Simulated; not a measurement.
**SiC (zinc blende, 3C), cut as (110) film, 18 layers, monohydride, Si18C18H4: gap against strain**

These are PBE (plane waves to 420 eV, PAW) values and carry that method's errors.

Model cells with vacuum, atoms relaxed in the symmetry of the start, in-plane lattice strained and held; no spin polarisation, no spin-orbit coupling. All 7 runs at hand. Cells whose bonds changed on relaxing and cells without a resolved gap are not counted.

```csv
strain ε (%),Kohn-Sham gap (eV),fit,residual
-4.0,0.905,0.908,-0.003
-1.0,1.407,1.403,0.004
0.0,1.488,1.480,0.008
1.0,1.526,1.514,0.012
2.0,1.473,1.504,-0.031
4.0,1.364,1.354,0.010
```

Least squares on these 6 rows with a + b·ε + c·ε² gives a = 1.480, b = 0.05567, c = -0.02181; the standard error (residuals over rows less coefficients) is 0.0209 eV. It is the least of the forms tried; the others: a + b·ε, 0.1862 eV.

One run of the series is withheld: strain ε (%) -2.0. What does the fit predict for it, and what does the run give?

The fit gives 1.282 eV; the run gives 1.274 eV. The fit is high by 0.008 eV, within twice its standard error.
